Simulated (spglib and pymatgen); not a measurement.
Simulated powder pattern, Co Kα, λ = 1.79026 Å (kinematic, ideal powder, no thermal factors, no anomalous dispersion; the 14 strongest lines at most, above 1 %, up to 2θ = 90°):

```json
[
 {"2θ (°)": "13.30", "I/Imax (%)": "58"},
 {"2θ (°)": "13.59", "I/Imax (%)": "48"},
 {"2θ (°)": "20.88", "I/Imax (%)": "49"},
 {"2θ (°)": "22.79", "I/Imax (%)": "68"},
 {"2θ (°)": "28.81", "I/Imax (%)": "39"},
 {"2θ (°)": "30.24", "I/Imax (%)": "100"},
 {"2θ (°)": "30.34", "I/Imax (%)": "49"},
 {"2θ (°)": "31.54", "I/Imax (%)": "77"},
 {"2θ (°)": "32.79", "I/Imax (%)": "55"},
 {"2θ (°)": "33.36", "I/Imax (%)": "49"},
 {"2θ (°)": "38.48", "I/Imax (%)": "43"},
 {"2θ (°)": "51.86", "I/Imax (%)": "71"},
 {"2θ (°)": "54.37", "I/Imax (%)": "44"},
 {"2θ (°)": "58.99", "I/Imax (%)": "40"}
]
```

### Question
Pick the candidate that matches the pattern.
(A) K2Ge2Se5, P2₁/m (No. 11), a = 9.8801 Å, b = 11.7555 Å, c = 10.2623 Å, α = γ = 90.00°, β = 90.09°
(B) Co2(GeSe)3, R-3, hexagonal axes (No. 148), a = b = 11.7147 Å, c = 14.3735 Å, α = β = 90.00°, γ = 120.00°
(C) K4SnSe4, Pnma (No. 62), a = 14.7740 Å, b = 10.3018 Å, c = 8.3588 Å, α = β = γ = 90.00°
(D) K3(FeSe2)2, Pnma (No. 62), a = 7.4745 Å, b = 11.3888 Å, c = 12.0864 Å, α = β = γ = 90.00°

### Answer
A, K2Ge2Se5, P2₁/m (No. 11), a = 9.8801 Å, b = 11.7555 Å, c = 10.2623 Å, α = γ = 90.00°, β = 90.09°

Other candidates: Co2(GeSe)3, DFT-relaxed, Materials Project mp-5094; K4SnSe4, DFT-relaxed, Materials Project mp-18132; K3(FeSe2)2, DFT-relaxed, Materials Project mp-541998.

Coordinates from mp-29388 of the Materials Project (computed, not measured). Worked out with spglib and pymatgen to 0.01 Å.
